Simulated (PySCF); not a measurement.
Mg(Me)(SH) (CH4MgS), SMILES [CH3][Mg][SH].

Geometry: PBE0-D3(BJ)/def2-TZVP. One conformer was computed; it need not be the lowest.

Level of theory: PySCF with PBE0-D3(BJ)/def2-TZVP.

Frequencies are harmonic and unscaled.

Computed harmonic wavenumbers and intensities:
```tsv
mode	ν (cm⁻¹)	IR (km/mol)	Raman (Å⁴/amu)	depolarisation	moving atoms (share of kinetic energy)
1	8	6.8	0.6	0.75	H 98 %
2	100	28.2	0.4	0.69	Mg 57 %, H 18 %, C 15 %, S 10 %
3	108	25.7	0.4	0.75	Mg 59 %, H 16 %, C 14 %, S 11 %
4	352	8.4	36.6	0.17	S 45 %, C 33 %, H 12 %, Mg 10 %
5	501	9.9	6.6	0.48	H 92 %
6	574	67.9	6.7	0.75	H 81 %, C 16 %
7	581	67.3	3.9	0.57	H 80 %, C 14 %
8	611	84.1	6.1	0.10	Mg 56 %, C 29 %, H 9 %
9	1149	0.2	88.8	0.15	H 82 %, C 18 %
10	1441	0.0	1.2	0.74	H 95 %
11	1441	0.0	1.2	0.75	H 95 %
12	2699	1.8	118.8	0.25	H 97 %
13	3033	21.3	147.6	0.00	H 97 %
14	3116	11.9	116.9	0.75	H 91 %, C 9 %
15	3117	11.9	112.0	0.75	H 91 %, C 9 %
```
